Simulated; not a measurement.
Defect: interstitial Mg in zinc-blende GaAs, charge state +2. Level of theory: PBE, PAW files of an earlier set (plane waves to 420 eV).

Settings: 64 host sites, the relaxed PBE lattice, one k-point at (0.250, 0.250, 0.250), smearing 0.05 eV, spin-restricted, no image-charge correction. Static, classical nuclei. PBE gaps are too small, and in this host the defect's levels may merge with the bands. The charge state is imposed; whether it is stable for some Fermi level was not computed. Sites that were not tried may lie lower.

Barriers: single points on a 2×2×2 k-point mesh shifted by half a step at the bands' geometries.

Relaxed starting cell (atoms counted from 1):

```xyz
65
Lattice="11.4906 0.0000 0.0000 0.0000 11.4906 0.0000 0.0000 0.0000 11.4906" Properties=species:S:1:pos:R:3 pbc="T T T"
Ga    -0.0858    -0.0814     0.0711
Ga    -0.0160    -0.0109     5.7291
Ga    -0.0064     5.7551     0.0040
Ga    -0.0855     5.8220     5.6587
Ga     5.7500    -0.0017     0.0047
Ga     5.8174    -0.0810     5.6584
Ga     5.8286     5.8333     0.0823
Ga     5.7498     5.7547     5.7386
As     1.4120     1.4174     4.2893
As     1.3872     1.3922    10.1014
As     1.4427     7.1951     4.2933
As     1.4205     7.2019    10.0702
As     7.1898     1.4481     4.2933
As     7.1964     1.4255    10.0705
As     7.1802     7.1856     4.3059
As     7.1953     7.2006    10.0427
Ga    -0.0030     2.8728     2.8653
Ga    -0.1063     2.8714     8.6114
Ga    -0.0104     8.6189     2.8677
Ga    -0.0030     8.6159     8.6123
Ga     5.7443     2.8789     2.8719
Ga     5.8429     2.8764     8.6165
Ga     5.7533     8.6230     2.8727
Ga     5.7442     8.6228     8.6184
As     1.4205     4.3304     1.4512
As     1.3872     4.3612     7.1320
As     1.4428    10.0440     1.4439
As     1.4122    10.0400     7.1574
As     7.1953     4.3027     1.4494
As     7.1966     4.3304     7.1658
As     7.1804    10.0564     1.4353
As     7.1896    10.0442     7.1875
Ga     2.8670     0.0024     2.8656
Ga     2.8671    -0.1012     8.6111
Ga     2.8733     5.7495     2.8721
Ga     2.8713     5.8478     8.6164
Ga     8.6138    -0.0051     2.8681
Ga     8.6104     0.0023     8.6128
Ga     8.6177     5.7590     2.8725
Ga     8.6176     5.7496     8.6188
As     4.3252     1.4253     1.4514
As     4.3570     1.3920     7.1319
As     4.2979     7.2000     1.4495
As     4.3252     7.2016     7.1657
As    10.0393     1.4472     1.4440
As    10.0345     1.4171     7.1575
As    10.0515     7.1854     1.4350
As    10.0391     7.1945     7.1874
Ga     2.8714     2.8761     0.0978
Ga     2.8664     2.8714     5.6390
Ga     2.8738     8.6222    -0.0012
Ga     2.8675     8.6159     5.7428
Ga     8.6179     2.8782    -0.0013
Ga     8.6108     2.8725     5.7428
Ga     8.6180     8.6231     0.0087
Ga     8.6134     8.6185     5.7350
As     4.3241     4.3292     4.2945
As     4.3651     4.3701    10.1103
As     4.2873    10.0426     4.2922
As     4.3242    10.0451    10.0693
As    10.0373     4.2928     4.2921
As    10.0399     4.3292    10.0693
As    10.0447    10.0498     4.2993
As    10.0372    10.0424    10.0328
Mg     2.8717     2.8755     8.6166
```
Cell charge +2.

End state 1 differs by these moves (Å; atoms that move under 0.08 Å are left out):

```
atom  element     Δx     Δy     Δz
----  -------  -----  -----  -----
1          Ga   0.07   0.07  -0.07
4          Ga   0.08  -0.06   0.07
6          Ga  -0.06   0.08   0.07
7          Ga  -0.07  -0.07  -0.07
8          Ga   0.11   0.11  -0.11
9          As  -0.07  -0.07  -0.07
12         As  -0.06   0.05   0.06
14         As   0.05  -0.06   0.06
15         As   0.07   0.07  -0.06
18         Ga   0.10  -0.02   0.02
22         Ga   0.01  -0.13   0.12
26         As   0.04  -0.06   0.05
34         Ga  -0.02   0.10   0.02
36         Ga  -0.13   0.01   0.12
42         As  -0.06   0.04   0.05
49         Ga  -0.02  -0.02  -0.10
50         Ga  -0.13  -0.14  -0.03
58         As  -0.06  -0.06  -0.05
65         Mg   1.43   1.43  -1.44
```

### Question
Give the forward and backward barriers to end state 1 at the level PBE, PAW files of an earlier set.

### Answer
forward 0.74 eV, backward 0.62 eV; at the saddle point atom 65 has neighbours 2 As at 2.51, As at 2.53; 2 Ga at 2.65, Ga at 2.67 Å. The saddle point's order was not checked, and it lies on a symmetry element of the cell, where a band can be held.
